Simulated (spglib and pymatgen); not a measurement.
Simulated powder pattern, Co Kα, λ = 1.79026 Å (kinematic, ideal powder, no thermal factors, no anomalous dispersion; the 14 strongest lines at most, above 1 %, up to 2θ = 90°):

| 2θ (°) | I/Imax (%) |
|---|---|
| 20.92 | 4.8 |
| 29.75 | 4.1 |
| 36.65 | 100 |
| 42.58 | 50 |
| 47.90 | 2.3 |
| 52.81 | 1.7 |
| 61.79 | 34 |
| 66.00 | 1.1 |
| 74.04 | 40 |
| 77.94 | 12 |

Problem. To which candidate does the pattern belong?
(A) La2Ni7, R-3m, hexagonal axes (No. 166), a = b = 5.0160 Å, c = 36.9762 Å, α = β = 90.00°, γ = 120.00°
(B) La3Ga, Pm-3m (No. 221), a = b = c = 4.9307 Å, α = β = γ = 90.00°
(C) GaAs, P6₃mc (No. 186), a = b = 3.9936 Å, c = 6.5861 Å, α = β = 90.00°, γ = 120.00°
(D) La2Zn17, R-3m, hexagonal axes (No. 166), a = b = 9.0296 Å, c = 13.1611 Å, α = β = 90.00°, γ = 120.00°

Solution. B, La3Ga, Pm-3m (No. 221), a = b = c = 4.9307 Å, α = β = γ = 90.00°

Other candidates: La2Zn17, DFT-relaxed, Materials Project mp-30709; GaAs, DFT-relaxed, Materials Project mp-8883; La2Ni7, DFT-relaxed, Materials Project mp-1188908.

Coordinates from mp-20487 of the Materials Project (computed, not measured). By spglib and pymatgen, symprec 0.01 Å.
